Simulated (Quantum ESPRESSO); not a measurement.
## Input and output of a self-consistent single point for Zn (P6_3/mmc, 4 atoms in the cell) (Quantum ESPRESSO)

Method: PBE, PSlibrary PAW (PBE) pseudopotentials (plane waves; Quantum ESPRESSO).

This input was run:

```fortran
&CONTROL
 calculation = 'scf',
 prefix = 'pwscf',
 outdir = './tmp',
 pseudo_dir = './',
 verbosity = 'high',
 tprnfor = .true.,
 tstress = .true.,
/
&SYSTEM
 ibrav = 0,
 nat = 4,
 ntyp = 1,
 ecutwfc = 50,
 ecutrho = 300,
 occupations = 'smearing',
 smearing = 'gaussian',
 degauss = 0.019992,
/
&ELECTRONS
 conv_thr = 1.0d-10,
/
ATOMIC_SPECIES
Zn    65.3800  Zn.pbe-dn-kjpaw_psl.1.0.0.UPF
ATOMIC_POSITIONS {crystal}
Zn    0.0000000000    0.0000000000    0.0000000000
Zn    0.0000000000    0.0000000000    0.5000000000
Zn    0.3333333333    0.6666666667    0.2500000000
Zn    0.6666666667    0.3333333333    0.7500000000
K_POINTS {automatic}
13 13 4  0 0 0
CELL_PARAMETERS {angstrom}
   2.8313982331     0.0000000000     0.0000000000
  -1.4156991166     2.4520627981     0.0000000000
   0.0000000000     0.0000000000     9.1100450000
```

The program printed (abridged):

```
     file Zn.pbe-dn-kjpaw_psl.1.0.0.UPF: wavefunction(s)  4S 3D renormalized
     Message from routine setup:
     using ibrav=0 with symmetry is DISCOURAGED, use correct ibrav instead
     G-vector sticks info
     --------------------
     sticks:   dense  smooth     PW     G-vecs:    dense   smooth      PW
     Sum         595     385    121                37481    20285    3523

     bravais-lattice index     =            0
     lattice parameter (alat)  =       5.3506  a.u.
     unit-cell volume          =     426.8248 (a.u.)^3
     number of atoms/cell      =            4
     number of atomic types    =            1
     number of electrons       =        48.00
     number of Kohn-Sham states=           29
     kinetic-energy cutoff     =      50.0000  Ry
     charge density cutoff     =     300.0000  Ry
     scf convergence threshold =      1.0E-10
     mixing beta               =       0.7000
     number of iterations used =            8  plain     mixing
     Exchange-correlation= SLA  PW   PBX  PBC
                           (   1   4   3   4   0   0   0)

     crystal axes: (cart. coord. in units of alat)
               a(1) = (   1.000000   0.000000   0.000000 )
               a(2) = (  -0.500000   0.866025   0.000000 )
               a(3) = (   0.000000   0.000000   3.217507 )

     reciprocal axes: (cart. coord. in units 2 pi/alat)
               b(1) = (  1.000000  0.577350 -0.000000 )
               b(2) = (  0.000000  1.154701  0.000000 )
               b(3) = (  0.000000 -0.000000  0.310800 )

     ./Zn.pbe-dn-kjpaw_psl.1.0.0.UPF
     Pseudo is Projector augmented-wave + core cor, Zval = 12.0
     Shape of augmentation charge: PSQ
     Using radial grid of 1201 points,  6 beta functions with:
     Q(r) pseudized with 0 coefficients

     atomic species   valence    mass     pseudopotential
     Zn               12.00    65.38000     Zn( 1.00)

   [... lines left out ...]
         2        Zn     tau(   2) = (   0.0000000   0.0000000   1.6087537  )
         3        Zn     tau(   3) = (  -0.0000000   0.5773503   0.8043769  )
         4        Zn     tau(   4) = (   0.5000000   0.2886751   2.4131306  )

   Crystallographic axes

     site n.     atom                  positions (cryst. coord.)
         1        Zn     tau(   1) = (  0.0000000  0.0000000  0.0000000  )
         2        Zn     tau(   2) = (  0.0000000  0.0000000  0.5000000  )
         3        Zn     tau(   3) = (  0.3333333  0.6666667  0.2500000  )
         4        Zn     tau(   4) = (  0.6666667  0.3333333  0.7500000  )

     number of k points=    63  Gaussian smearing, width (Ry)=  0.0200
                       cart. coord. in units 2pi/alat
        k(    1) = (   0.0000000   0.0000000   0.0000000), wk =   0.0029586
        k(    2) = (   0.0000000   0.0000000   0.0776999), wk =   0.0059172
        k(    3) = (   0.0000000   0.0000000  -0.1553998), wk =   0.0029586
   [... 60 lines left out ...]

     Dense  grid:    37481 G-vectors     FFT dimensions: (  30,  30,  96)

     Smooth grid:    20285 G-vectors     FFT dimensions: (  25,  25,  80)

     Initial potential from superposition of free atoms

     starting charge      47.9857, renormalised to      48.0000
     Self-consistent Calculation

     iteration #  1     ecut=    50.00 Ry     beta= 0.70
     Davidson diagonalization with overlap

---- Real-time Memory Report at c_bands before calling an iterative solver
           165 MiB given to the printing process from OS
           101 MiB allocation reported by mallinfo(arena+hblkhd)
------------------
     ethr =  1.00E-02,  avg # of iterations =  3.0

     Threshold (ethr) on eigenvalues was too large:
     Diagonalizing with lowered threshold

     Davidson diagonalization with overlap

---- Real-time Memory Report at c_bands before calling an iterative solver
           244 MiB given to the printing process from OS
           111 MiB allocation reported by mallinfo(arena+hblkhd)
------------------
     ethr =  3.06E-05,  avg # of iterations =  7.3

     total energy              =    -974.86685429 Ry
     estimated scf accuracy    <       0.01214970 Ry

     iteration #  2     ecut=    50.00 Ry     beta= 0.70
     Davidson diagonalization with overlap

   [... lines left out ...]
------------------
     ethr =  2.53E-05,  avg # of iterations =  2.0

     total energy              =    -974.87193875 Ry
     estimated scf accuracy    <       0.00019918 Ry

   [... 9 blocks of this kind left out ...]

     iteration # 13     ecut=    50.00 Ry     beta= 0.70
     Davidson diagonalization with overlap

---- Real-time Memory Report at c_bands before calling an iterative solver
           251 MiB given to the printing process from OS
           118 MiB allocation reported by mallinfo(arena+hblkhd)
------------------
     ethr =  3.70E-12,  avg # of iterations =  2.3

     total energy              =    -974.87198241 Ry
     estimated scf accuracy    <          3.5E-10 Ry

     iteration # 14     ecut=    50.00 Ry     beta= 0.70
     Davidson diagonalization with overlap

---- Real-time Memory Report at c_bands before calling an iterative solver
           251 MiB given to the printing process from OS
           118 MiB allocation reported by mallinfo(arena+hblkhd)
------------------
     ethr =  7.39E-13,  avg # of iterations =  1.0
     End of self-consistent calculation

          k = 0.0000 0.0000 0.0000 (  2499 PWs)   bands (ev):

     0.4333   2.0205   2.0376   2.3621   3.0224   3.0224   3.0275   3.0275
     3.0569   3.1051   3.1051   3.1300   3.1300   3.2138   3.2239   3.3185
     3.3185   3.4241   3.4241   3.5093   3.5093   3.6412   3.6412   7.8356
     9.2357  17.8891  17.8912  24.7723  24.7723

     occupation numbers
     1.0000   1.0000   1.0000   1.0000   1.0000   1.0000   1.0000   1.0000
     1.0000   1.0000   1.0000   1.0000   1.0000   1.0000   1.0000   1.0000
     1.0000   1.0000   1.0000   1.0000   1.0000   1.0000   1.0000   1.0000
     1.0000   0.0000   0.0000   0.0000   0.0000

          k = 0.0000 0.0000 0.0777 (  2505 PWs)   bands (ev):

     0.5507   1.4367   2.3286   2.3687   3.0318   3.0318   3.0325   3.0397
     3.0397   3.0466   3.0900   3.0900   3.1122   3.1122   3.3348   3.3348
     3.4055   3.4055   3.5373   3.5373   3.6262   3.6262   3.9363   6.6217
    10.6785  15.2697  20.6908  24.8623  24.8623

     occupation numbers
     1.0000   1.0000   1.0000   1.0000   1.0000   1.0000   1.0000   1.0000
     1.0000   1.0000   1.0000   1.0000   1.0000   1.0000   1.0000   1.0000
     1.0000   1.0000   1.0000   1.0000   1.0000   1.0000   1.0000   1.0000
     0.3940   0.0000   0.0000   0.0000   0.0000

   [... 61 blocks of this kind left out ...]

     the Fermi energy is    10.6268 ev

!    total energy              =    -974.87198241 Ry
     estimated scf accuracy    <          6.8E-11 Ry
     smearing contrib. (-TS)   =      -0.00440446 Ry
     internal energy E=F+TS    =    -974.86757794 Ry

     The total energy is F=E-TS. E is the sum of the following terms:
     one-electron contribution =    -238.75057342 Ry
     hartree contribution      =     185.02625725 Ry
     xc contribution           =    -188.67806783 Ry
     ewald contribution        =    -350.73213119 Ry
     one-center paw contrib.   =    -381.73306276 Ry
      -> PAW hartree energy AE =     483.51829426 Ry
      -> PAW hartree energy PS =    -481.01426961 Ry
      -> PAW xc energy AE      =    -572.01724696 Ry
      -> PAW xc energy PS      =     187.78015955 Ry
      -> total E_H with PAW    =     187.53028190 Ry
      -> total E_XC with PAW   =    -572.91515524 Ry

     convergence has been achieved in  14 iterations

     Forces acting on atoms (cartesian axes, Ry/au):

     atom    1 type  1   force =     0.00000000    0.00000000    0.00000000
   [... zero for the other atoms too ...]

     Total force =     0.000000     Total SCF correction =     0.000000

          total   stress  (Ry/bohr**3)                   (kbar)     P=      -49.58
  -0.00034425  -0.00000000  -0.00000000          -50.64       -0.00       -0.00
  -0.00000000  -0.00034425  -0.00000000           -0.00      -50.64       -0.00
  -0.00000000  -0.00000000  -0.00032267           -0.00       -0.00      -47.47

   JOB DONE.
```

The run converged in 14 iterations.

The starting cell was generated: these elements placed on a structure prototype, without a prior relaxation; it need not be a known phase or ordering of this composition. Its lattice was rescaled by a random factor within 2.5 % of one. With a pressure of about -5 GPa the cell is away from its equilibrium volume at this level.

Cost on one core of a shared machine: roughly 50 s.
